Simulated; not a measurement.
Input file for ReO2F, SMILES [O]=[Re](=[O])[F] (connectivity only; charge and spin as stated), neutral, multiplicity 3, PBE-D3(BJ)/def2-TZVP.

Input for the program:
```yaml
crystal:
  periodic: [false, false, false]
  atoms:
    - {symbol: Re, position_ang: [0.00000000, 0.00000000, -0.03963090]}
    - {symbol: O, position_ang: [-0.00000000, 1.49652821, -0.85693284]}
    - {symbol: O, position_ang: [-0.00000000, -1.49652820, -0.85693286]}
    - {symbol: F, position_ang: [-0.00000000, -0.00000001, 1.85369368]}
basis:
  gaussian:
    orbitals: def2-TZVP
hamiltonian:
  xc: pbe
  dispersion: d3bj
magnetization: {spin_polarized: true, initial_magnetization: 2}
relax: {f_tol: 0.002, max_steps: 200}
```

Program output:

```
WARN dft: RAYON_NUM_THREADS=1 ignored (pool sized by the plan → 1); use --threads N
Functional definition: PBE
integrals: 0.04 GiB planned
800 factors; their error is unknown
mean field: 0.45 GiB planned
mean field evaluation 1: about -8923.2725 eV, gradient 7.5e1 eV
mean field evaluation 2: about -8627.5487 eV, gradient 2.4e2 eV
mean field evaluation 4: about -8937.1831 eV, gradient 3.8e1 eV
mean field evaluation 8: about -8941.4895 eV, gradient 2.9e-1 eV
mean field evaluation 16: about -8941.4858 eV, gradient 2.1e-4 eV
mean field -8941.48582206 eV, -328.5935432041 hartree, gradient 2.2e-5 eV, S^2 2.008122; 3 other end points of the search recorded, 0 dependent functions left out
the calculation of the forces begins
reference -8941.48585838 eV, -328.5935445388 hartree; 21, 19 occupied and 112, 114 virtual orbitals, 800 factors
relax step   1: F+E_penalty+E_count = -8941.54808356 eV  Δ(F+E_penalty+E_count) = +0.000e0 eV  max|allowed force component| = 4.974e-1 eV/Å  Δτ_max = 0.0000 Å  (84 SCF iters, accepted)
these checks for a lower state are left out or cut short: starts, cluster_reference, orbital_swaps, neighbouring_geometries, increment
integrals: 0.04 GiB planned
800 factors; their error is unknown
mean field: 0.45 GiB planned
mean field evaluation 32: about -8941.4931 eV, gradient 7.7e0 eV
mean field -8941.49278715 eV, -328.5937991663 hartree, gradient 1.6e-5 eV, S^2 2.008533; 0 other end points of the search recorded, 0 dependent functions left out
the calculation of the forces begins
reference -8941.49282328 eV, -328.5938004941 hartree; 21, 19 occupied and 112, 114 virtual orbitals, 800 factors
relax step   2: F+E_penalty+E_count = -8941.55490852 eV  Δ(F+E_penalty+E_count) = -6.825e-3 eV  max|allowed force component| = 1.463e-2 eV/Å  Δτ_max = 0.0102 Å  (35 SCF iters, accepted)
these checks for a lower state are left out or cut short: starts, cluster_reference, orbital_swaps, neighbouring_geometries, increment
integrals: 0.04 GiB planned
800 factors; their error is unknown
mean field: 0.45 GiB planned
mean field -8941.49280074 eV, -328.5937996657 hartree, gradient 1.8e-5 eV, S^2 2.008533; 0 other end points of the search recorded, 0 dependent functions left out
the calculation of the forces begins
reference -8941.49283687 eV, -328.5938009936 hartree; 21, 19 occupied and 112, 114 virtual orbitals, 800 factors
relax step   3: F+E_penalty+E_count = -8941.55492069 eV  Δ(F+E_penalty+E_count) = -1.217e-5 eV  max|allowed force component| = 3.030e-3 eV/Å  Δτ_max = 0.0008 Å  (36 SCF iters, accepted)
these checks for a lower state are left out or cut short: starts, cluster_reference, orbital_swaps, neighbouring_geometries, increment
integrals: 0.04 GiB planned
800 factors; their error is unknown
mean field: 0.45 GiB planned
mean field -8941.49280196 eV, -328.5937997107 hartree, gradient 2.8e-5 eV, S^2 2.008530; 0 other end points of the search recorded, 0 dependent functions left out
the calculation of the forces begins
reference -8941.49283810 eV, -328.5938010386 hartree; 21, 19 occupied and 112, 114 virtual orbitals, 800 factors
relax step   4: F+E_penalty+E_count = -8941.55492189 eV  Δ(F+E_penalty+E_count) = -1.202e-6 eV  max|allowed force component| = 6.788e-4 eV/Å  Δτ_max = 0.0003 Å  (24 SCF iters, accepted)
integrals: 0.04 GiB planned
800 factors; their error is unknown
mean field: 0.45 GiB planned
mean field evaluation 64: about -8941.4928 eV, gradient 9.5e-2 eV
mean field -8941.49280196 eV, -328.5937997107 hartree, gradient 2.8e-5 eV, S^2 2.008530; 4 other end points of the search recorded, 0 dependent functions left out
the calculation of the forces begins
reference -8941.49283810 eV, -328.5938010386 hartree; 21, 19 occupied and 112, 114 virtual orbitals, 800 factors
Total energy: -8941.55495803 eV, -328.5960839038 hartree
Atom 0 at    -0.000000     0.000000    -0.034889 Å, force     0.000000    -0.000000    -0.000679 eV/Å
Atom 1 at     0.000000     1.500771    -0.864861 Å, force    -0.000000    -0.000525     0.000262 eV/Å
Atom 2 at     0.000000    -1.500771    -0.864861 Å, force    -0.000000     0.000525     0.000262 eV/Å
Atom 3 at     0.000000    -0.000000     1.864809 Å, force    -0.000000    -0.000000     0.000155 eV/Å
Dipole moment:     0.000000    -0.000000     0.081178 e Å
```

The calculation finished and met its thresholds.

Cost: about 27 core-seconds (a rough figure).
